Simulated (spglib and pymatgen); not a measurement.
Na$_{3}$Hg$_{2}$: one structure

```yaml
crystal:
  lattice:
    - [8.53375, 0.00000, 0.00000]
    - [0.00000, 8.53375, 0.00000]
    - [0.00000, 0.00000, 7.18463]
  atoms:
    - { symbol: Na, position: [0.63153, 0.63153, 0.00000] }
    - { symbol: Na, position: [0.36847, 0.36847, 0.00000] }
    - { symbol: Na, position: [0.86847, 0.13153, 0.50000] }
    - { symbol: Na, position: [0.13153, 0.86847, 0.50000] }
    - { symbol: Na, position: [0.81621, 0.18379, 0.00000] }
    - { symbol: Na, position: [0.18379, 0.81621, 0.00000] }
    - { symbol: Na, position: [0.31621, 0.31621, 0.50000] }
    - { symbol: Na, position: [0.68379, 0.68379, 0.50000] }
    - { symbol: Na, position: [0.50000, 0.00000, 0.00000] }
    - { symbol: Na, position: [0.50000, 0.00000, 0.50000] }
    - { symbol: Na, position: [0.00000, 0.50000, 0.50000] }
    - { symbol: Na, position: [0.00000, 0.50000, 0.00000] }
    - { symbol: Hg, position: [0.13789, 0.13789, 0.79864] }
    - { symbol: Hg, position: [0.86211, 0.86211, 0.20136] }
    - { symbol: Hg, position: [0.36211, 0.63789, 0.29864] }
    - { symbol: Hg, position: [0.63789, 0.36211, 0.70136] }
    - { symbol: Hg, position: [0.86211, 0.86211, 0.79864] }
    - { symbol: Hg, position: [0.13789, 0.13789, 0.20136] }
    - { symbol: Hg, position: [0.63789, 0.36211, 0.29864] }
    - { symbol: Hg, position: [0.36211, 0.63789, 0.70136] }
```

Task: Give it as an XYZ file.

Result: 
```xyz
20
Lattice="8.5337 0.0000 0.0000 0.0000 8.5337 0.0000 0.0000 0.0000 7.1846" Properties=species:S:1:pos:R:3 pbc="T T T"
Na     5.3893     5.3893     0.0000
Na     3.1444     3.1444     0.0000
Na     7.4113     1.1224     3.5923
Na     1.1224     7.4113     3.5923
Na     6.9653     1.5684     0.0000
Na     1.5684     6.9653     0.0000
Na     2.6985     2.6985     3.5923
Na     5.8353     5.8353     3.5923
Na     4.2669     0.0000     0.0000
Na     4.2669     0.0000     3.5923
Na     0.0000     4.2669     3.5923
Na     0.0000     4.2669     0.0000
Hg     1.1767     1.1767     5.7379
Hg     7.3570     7.3570     1.4467
Hg     3.0902     5.4436     2.1456
Hg     5.4436     3.0902     5.0390
Hg     7.3570     7.3570     5.7379
Hg     1.1767     1.1767     1.4467
Hg     5.4436     3.0902     2.1456
Hg     3.0902     5.4436     5.0390
```

Coordinates from mp-570560 of the Materials Project (computed, not measured). Worked out with spglib and pymatgen to 0.01 Å.
